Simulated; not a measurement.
A user runs the unnamed code on Cs2InBiCl6 (P1, 10 atoms in the cell) and asks whether the run is sound. The aim is a self-consistent single point with DFT, PBEsol, plane waves, default PAW files made with PBE.

Cell that was meant: a = 7.4999 Å, b = 7.4999 Å, c = 7.4999 Å, α = 60.00°, β = 60.00°, γ = 60.00°.

Part of the input:

Input for the unnamed code:
```yaml
crystal:
  lattice:
    - [0.000000, 2.806360, 2.806360]
    - [2.806360, 0.000000, 2.806360]
    - [2.806360, 2.806360, 0.000000]
  atoms:
    - { symbol: Cs, position: [0.245671, 0.252732, 0.251806] }
    - { symbol: Cs, position: [0.752074, 0.740076, 0.764481] }
    - { symbol: In, position: [0.505200, 0.507986, 0.484927] }
    - { symbol: Bi, position: [-0.021681, 0.006986, -0.004267] }
    - { symbol: Cl, position: [0.765613, 0.243409, 0.234852] }
    - { symbol: Cl, position: [0.273511, 0.730762, 0.738903] }
    - { symbol: Cl, position: [0.231276, 0.756796, 0.266712] }
    - { symbol: Cl, position: [0.736559, 0.253841, 0.763017] }
    - { symbol: Cl, position: [0.238440, 0.261307, 0.757564] }
    - { symbol: Cl, position: [0.773335, 0.746106, 0.242004] }
kpoints:
  mp_grid: { grid: [3, 3, 3] }
hamiltonian:
```

Log, with long lists cut:

```
WARN basis.ecutwfc = 420 eV, the default
WARN dft: RAYON_NUM_THREADS=1 ignored (pool sized by the plan → 1); use --threads N
   [... lines left out ...]
PAW frozen core: Cl, regenerated for the run's functional, and the local potential with it
Initial density: superposition of atomic densities (neutral atoms: chi_scale 0, normalization atom), corrected by the library's trained network
Initial wavefunctions: pseudopotential atomic-orbital guess
Eigensolver: davidson
Functional: x = pbesol(κ = 0.804, μ = 0.12345679012345678), c = pbesol(β = 0.046)
SCF iter   1: F=—  HF=-35219.712911 eV  |F-HF|=—  |Δ(HF+E_count)|=         —  Δρ=1.86e0  dr2=2.06e3  ethr=1.77e-3  ⟨swp⟩=36.8  Hψ=12556  notcnv=0  defer=65
all-band conjugate gradients solve this SCF's bands
preconditioner: auto → Kerker (q_TF=auto, 3.060 Å⁻¹)
SCF iter   2: F=—  HF=-34757.242721 eV  |F-HF|=—  |Δ(HF+E_count)|=    4.62e2  Δρ=8.61e-1  dr2=4.51e2  ethr=1.77e-3  ⟨swp⟩=15.1  Hψ=5689  notcnv=0  defer=66
   [... lines left out ...]
SCF iter   9: F=—  HF=-34687.780458 eV  |F-HF|=—  |Δ(HF+E_count)|=   2.40e-6  Δρ=9.43e-5  dr2=2.76e-6  ethr=7.79e-8  ⟨swp⟩=7.9  Hψ=3039  notcnv=0  defer=45
SCF iter  10: F=—  HF=-34687.780457 eV  |F-HF|=—  |Δ(HF+E_count)|=   3.13e-7  Δρ=1.91e-5  dr2=1.55e-7  ethr=3.13e-9  ⟨swp⟩=8.6  Hψ=3205  notcnv=0  defer=43
SCF iter  11: F=-34687.780457 eV  HF=-34687.780457 eV  |F-HF|=4.43e-9  |Δ(HF+E_count)|=   2.84e-9  Δρ=4.18e-6  dr2=5.84e-9  ethr=1.00e-12  ⟨swp⟩=21.3  Hψ=16173  notcnv=0
SCF 1 converged in 11 iterations: F = -34687.780457 eV  dr2 = 5.84e-9
Free energy (F): -34687.780457 eV
Internal energy: -34687.749175 eV  (E = F + TS)
E sigma→0 (E₀):  -34687.764816 eV
Entropy (-TS):   -0.031282 eV (-3.128 meV/atom)
Fermi energy:    60.814417 eV
--- Forces (eV/Å), atoms counted from 1 ---
  atom   1  Cs     1.29737440     7.11613360    -1.20648948
  atom   2  Cs     5.92683929   -11.76069309     2.35712045
  atom   3  In   -56.94384092     5.19321695     5.68189163
  atom   4  Bi   -91.90745723    41.86012035    65.28986080
  atom   5  Cl    86.83615004    13.19676341     2.53342599
  atom   6  Cl    48.32762585    11.06308343     3.01321109
  atom   7  Cl     5.62895393   -10.75134106    -2.01107571
   [... lines left out ...]
  atom  10  Cl    -3.18230626    20.22871869   -97.10020034
--- Stress (GPa, compression-positive) ---
     3920.815550      16.269193      31.800751
       16.269193    3949.826764     -31.847376
       31.800742     -31.847367    3965.699474
  P = ⅓ Tr σ = 3945.4473 GPa (39454.473 kbar)
  The stress holds the Pulay correction. Without it, at fixed plane waves, as pw.x and ABINIT print it: P = 3937.0275 GPa
```

Is anything amiss in this input, and did it matter?

The run is not sound. The fault is this: lattice multiplied by the bohr radius once too often. 1 bohr is 0.529 Å, so a mix-up scales every length by 1.89 or 0.529 and the volume by 6.75 or 0.148. To fix it, give the lengths in the unit that the key or card expects. The run converged in 11 iterations without an error; against the sound input the free energy goes up by 62.9 eV/atom, the pressure goes from 5.12 to 3945 GPa, the largest force goes from 2.136 to 120.3 eV/Å and no clean gap remains on the mesh (levels overlap or are partly filled), against 0.34 eV before.

The sound input it was made from differs as follows (other fixes are possible):
```diff
-    - [0.000000, 2.806360, 2.806360]
-    - [2.806360, 0.000000, 2.806360]
-    - [2.806360, 2.806360, 0.000000]
+    - [0.000000, 5.303251, 5.303251]
+    - [5.303251, 0.000000, 5.303251]
+    - [5.303251, 5.303251, 0.000000]
```

With that input, the run converged in 7 iterations: free energy E − TS (on the zero of these files) -35316.8178 eV; gap on the k-point mesh 0.34 eV; pressure 5.12 GPa; largest force (vector length) 2.136 eV/Å (DFT, PBEsol, plane waves, default PAW files made with PBE).

On the sound input: the starting cell was generated: these elements placed on a structure prototype, without a prior relaxation; it need not be a known phase or ordering of this composition. Its atoms were displaced at random. Spin-orbit coupling is off. With a pressure of about 5 GPa the cell is away from its equilibrium volume at this level. Forces in this geometry exceed 1 eV/Å. The unnamed code's pressure includes its estimate of the finite-basis (Pulay) stress.
